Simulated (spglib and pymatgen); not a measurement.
Space group Pnma (No. 62); a = 6.350 Å, b = 3.462 Å, c = 8.580 Å, α = β = γ = 90.00°

| atom | site | symmetry | x | y | z |
|---|---|---|---|---|---|
| Ge | 4c | .m. | 0.4366 | 0.2500 | 0.1314 |
| Ge | 4c | .m. | 0.1353 | 0.7500 | 0.0404 |
| Mo | 4c | .m. | 0.2499 | 0.7500 | 0.3291 |

Task: List the spots of the zero-order Laue zone for the beam along [100].

Result: one of each Friedel pair, out to 0.91 1/Å (kinematic intensities, thin crystal, no double diffraction; above 0.5 % of the strongest):

```tsv
hkl	g (1/Å)	d (Å)	I (%)
011	0.311	3.211	13
0 1 -1	0.311	3.211	13
004	0.466	2.145	14
020	0.578	1.731	100
015	0.650	1.538	3.4
0 1 -5	0.650	1.538	3.4
006	0.699	1.430	16
024	0.742	1.347	5.3
0 2 -4	0.742	1.347	5.3
017	0.865	1.155	27
0 1 -7	0.865	1.155	27
031	0.874	1.144	1.7
0 3 -1	0.874	1.144	1.7
026	0.907	1.103	8.4
0 2 -6	0.907	1.103	8.4
```

The structure is the DFT-relaxed one (GGA, GGA+U or r2SCAN) of Materials Project entry mp-13688. Analysis: spglib and pymatgen, 0.01 Å.
